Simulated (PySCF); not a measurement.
Gas-phase reaction: Si(NH2)4 + NH3 + 2 F2 = SiF4.NH3 + 4 NH2

Energies from PySCF, thermal terms from the rigid-rotor harmonic-oscillator model, ideal gas at 1 bar. † marks an energy on the PBE0/def2-TZVP geometry and frequencies; other levels use their own. MP2 and CCSD(T) freeze the core. 6-31G* has spherical d functions here. Open shells (unrestricted): NH2 (multiplicity 2); the rest are closed-shell singlets. B3LYP is the form with VWN-RPA correlation. Adducts (SiF4.NH3) have no counterpoise correction, and HF, PBE, BLYP, B3LYP and PBE0 lack dispersion. Si(NH2)4, SiF4.NH3: computed as isolated molecules; such fragments, hydroxides, amides, oligomers or adducts are transient or little studied in the gas. MP2 isn't extrapolated to the basis-set limit. CCSD(T) isn't extrapolated to the basis-set limit.

```json
[
 {"level": "B3LYP/6-31G*", "ΔH°(298 K), kJ": "-541"},
 {"level": "BLYP/def2-TZVP†", "ΔH°(298 K), kJ": "…"},
 {"level": "CCSD(T)/def2-SVP†", "ΔH°(298 K), kJ": "-545"},
 {"level": "HF/6-31G*", "ΔH°(298 K), kJ": "-953"},
 {"level": "MP2/def2-TZVPP†", "ΔH°(298 K), kJ": "…"},
 {"level": "PBE/def2-TZVP†", "ΔH°(298 K), kJ": "-434"},
 {"level": "PBE0/def2-SVP†", "ΔH°(298 K), kJ": "…"},
 {"level": "PBE0/def2-TZVP", "ΔH°(298 K), kJ": "-520"},
 {"level": "LDA/def2-TZVP†", "ΔH°(298 K), kJ": "-302"},
 {"level": "ωB97M-V/def2-TZVP†", "ΔH°(298 K), kJ": "…"},
 {"level": "ωB97X-V/def2-TZVP†", "ΔH°(298 K), kJ": "-504"}
]
```

Some entries are withheld; supply them.


- BLYP/def2-TZVP†, ΔH°(298 K), kJ: -490
- MP2/def2-TZVPP†, ΔH°(298 K), kJ: -522
- PBE0/def2-SVP†, ΔH°(298 K), kJ: -489
- ωB97M-V/def2-TZVP†, ΔH°(298 K), kJ: -502
